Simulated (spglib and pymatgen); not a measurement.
This cell was written in a non-standard basis with a shifted origin.

```
HfZn
1.0
    2.51991     3.17160    -2.24579
   -1.64794     3.29610     2.80581
    2.92465     2.71944     2.34598
Hf Zn
2 2
Cartesian
  3.55410   4.20898   0.50630
  1.47017   4.27123   3.03210
  1.04981   2.88039   0.59621
  1.48580   6.11424   0.87622
```

### Question
Find the space group, the conventional cell and the occupied Wyckoff positions.

### Answer
Cubic, point group m-3m, Pearson symbol cP2, CsCl type structure; the primitive cell holds 2 atoms. Sites, in one of the equivalent choices of origin:

Space group Pm-3m (No. 221); a = b = c = 3.2751 Å, α = β = γ = 90.00°

```
atom  site  symmetry       x       y       z
----  ----  --------  ------  ------  ------
Hf      1b      m-3m  0.5000  0.5000  0.5000
Zn      1a      m-3m  0.0000  0.0000  0.0000
```

Structure: Materials Project mp-1014219, relaxed with DFT. (spglib and pymatgen; tolerance 0.01 Å.)
